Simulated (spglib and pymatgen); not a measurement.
```cif
data_F12Ga2Li2Sr2
_chemical_formula_sum 'Li2 Sr2 Ga2 F12'
_space_group_name_H-M_alt 'P-31c'
_space_group_IT_number 163
_space_group_name_Hall '-P 3 2c'
_cell_length_a 5.23190
_cell_length_b 5.23190
_cell_length_c 10.46802
_cell_angle_alpha 90.000
_cell_angle_beta 90.000
_cell_angle_gamma 120.000
loop_
_atom_site_label
_atom_site_type_symbol
_atom_site_symmetry_multiplicity
_atom_site_Wyckoff_symbol
_atom_site_fract_x
_atom_site_fract_y
_atom_site_fract_z
_atom_site_occupancy
Li1 Li 2 d 0.66667 0.33333 0.25000 1
Sr1 Sr 2 b 0.00000 0.00000 0.00000 1
Ga1 Ga 2 c 0.33333 0.66667 0.25000 1
F1 F 12 i 0.01895 0.37784 0.35468 1
```

### Question
Treat the ions as point charges Sr +2, Li +1, Ga +3, F -1: what are the Madelung potentials and the lattice sum per formula unit?

### Answer
Ewald energy -107.16 eV per SrLiGaF6 (-10340 kJ/mol). Potentials: Li (2d) -13.53 V, Sr (2b) -18.08 V, Ga (2c) -30.30 V, F (12i) 12.29 V (zero of potential: the cell average). This is the point-charge term alone, without repulsion, polarisation or covalency.

Coordinates from mp-1208619 of the Materials Project (computed, not measured). By spglib and pymatgen, symprec 0.01 Å.
